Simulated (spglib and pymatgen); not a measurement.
The cell below is in an arbitrary setting: basis, origin, orientation and order of atoms are not standard.

```yaml
crystal:
  lattice:
    - [-5.38167, -9.33728, 0.00000]
    - [0.00000, -9.33728, 0.00000]
    - [5.38167, 0.00000, 11.21256]
  atoms:
    - { symbol: F, position: [0.29469, 0.63066, 0.03330] }
    - { symbol: F, position: [0.95502, 0.97899, 0.16090] }
    - { symbol: F, position: [0.66451, 0.25716, 0.90312] }
    - { symbol: F, position: [0.08313, 0.60694, 0.66231] }
    - { symbol: F, position: [0.34657, 0.83433, 0.90407] }
    - { symbol: F, position: [0.36581, 0.31509, 0.90407] }
    - { symbol: F, position: [0.25753, 0.39942, 0.27411] }
    - { symbol: F, position: [0.19493, 0.96202, 0.27411] }
    - { symbol: F, position: [0.38564, 0.02737, 0.77552] }
    - { symbol: F, position: [0.67615, 0.74920, 0.03330] }
    - { symbol: F, position: [0.04597, 0.37570, 0.90312] }
    - { symbol: F, position: [0.49409, 0.18681, 0.53235] }
    - { symbol: F, position: [0.14573, 0.04434, 0.66231] }
    - { symbol: F, position: [0.45502, 0.45799, 0.66090] }
    - { symbol: F, position: [0.75753, 0.43254, 0.77411] }
    - { symbol: F, position: [0.88564, 0.54837, 0.27552] }
    - { symbol: F, position: [0.06964, 0.84337, 0.77552] }
    - { symbol: F, position: [0.99409, 0.17203, 0.03235] }
    - { symbol: F, position: [0.97485, 0.69127, 0.03235] }
    - { symbol: F, position: [0.84657, 0.81955, 0.40407] }
    - { symbol: F, position: [0.27102, 0.16299, 0.16090] }
    - { symbol: F, position: [0.47485, 0.70605, 0.53235] }
    - { symbol: F, position: [0.79469, 0.12698, 0.53330] }
    - { symbol: F, position: [0.56964, 0.36437, 0.27552] }
    - { symbol: F, position: [0.16451, 0.76084, 0.40312] }
    - { symbol: F, position: [0.77102, 0.64199, 0.66090] }
    - { symbol: F, position: [0.69493, 0.99514, 0.77411] }
    - { symbol: F, position: [0.86581, 0.30031, 0.40407] }
    - { symbol: F, position: [0.54597, 0.87938, 0.40312] }
    - { symbol: F, position: [0.17615, 0.24552, 0.53330] }
    - { symbol: F, position: [0.64573, 0.01122, 0.16231] }
    - { symbol: F, position: [0.58313, 0.57382, 0.16231] }
    - { symbol: Tc, position: [0.93642, 0.60866, 0.14080] }
    - { symbol: Tc, position: [0.59124, 0.95384, 0.29562] }
    - { symbol: Tc, position: [0.40424, 0.39770, 0.79562] }
    - { symbol: Tc, position: [0.43642, 0.86552, 0.64080] }
    - { symbol: Tc, position: [0.90424, 0.14084, 0.29562] }
    - { symbol: Tc, position: [0.09124, 0.21070, 0.79562] }
    - { symbol: Tc, position: [0.74942, 0.05252, 0.64080] }
    - { symbol: Tc, position: [0.24942, 0.79566, 0.14080] }
```

**Question.** What is the symmetry of this crystal? Give space group, standard cell and sites.

**Answer.** Orthorhombic, point group mmm, Pearson symbol oP40; the primitive cell holds 40 atoms. Sites, in one of the equivalent choices of origin:

Space group Pbca (No. 61); a = 5.3817 Å, b = 9.3373 Å, c = 11.2126 Å, α = β = γ = 90.00°

```
atom  site  symmetry       x       y       z
----  ----  --------  ------  ------  ------
Tc      8c         1  0.4065  0.1284  0.3274
F       8c         1  0.0920  0.2395  0.3073
F       8c         1  0.2187  0.0166  0.1941
F       8c         1  0.0593  0.2482  0.0651
F       8c         1  0.2596  0.0074  0.4359
```

Coordinates from mp-1203061 of the Materials Project (computed, not measured). Worked out with spglib and pymatgen to 0.01 Å.
